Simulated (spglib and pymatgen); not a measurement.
**GdInPt4: a form to analyse**

```cif
data_Gd4In4Pt16
_chemical_formula_sum 'Gd4 In4 Pt16'
_space_group_name_H-M_alt 'F-43m'
_space_group_IT_number 216
_space_group_name_Hall 'F -4 2 3'
_cell_length_a 7.61261
_cell_length_b 7.61261
_cell_length_c 7.61261
_cell_angle_alpha 90.000
_cell_angle_beta 90.000
_cell_angle_gamma 90.000
loop_
_atom_site_label
_atom_site_type_symbol
_atom_site_symmetry_multiplicity
_atom_site_Wyckoff_symbol
_atom_site_fract_x
_atom_site_fract_y
_atom_site_fract_z
_atom_site_occupancy
Gd1 Gd 4 a 0.00000 0.00000 0.00000 1
In1 In 4 d 0.75000 0.75000 0.75000 1
Pt1 Pt 16 e 0.37548 0.37548 0.37548 1
```

Problem. Which lines does a powder of this crystal give with Cu Kα radiation (λ = 1.54184 Å)?

Solution. Simulated powder pattern, Cu Kα, λ = 1.54184 Å (kinematic, ideal powder, no thermal factors, no anomalous dispersion; the 30 strongest lines at most, above 1 %, up to 2θ = 90°):

| 2θ (°) | I/Imax (%) | hkl |
|---|---|---|
| 20.20 | 20 | (111) |
| 33.29 | 17 | (220) |
| 39.25 | 100 | (311) |
| 41.07 | 53 | (222) |
| 47.79 | 11 | (400) |
| 52.39 | 5.4 | (331) |
| 59.49 | 6.3 | (422) |
| 63.50 | 33 | (511)+(333) |
| 69.90 | 30 | (440) |
| 73.61 | 4.1 | (531) |
| 79.66 | 2.7 | (620) |
| 83.22 | 12 | (533) |
| 84.40 | 21 | (622) |
| 89.11 | 2.9 | (444) |

The structure is the DFT-relaxed one (GGA, GGA+U or r2SCAN) of Materials Project entry mp-1072097. By spglib and pymatgen, symprec 0.01 Å.
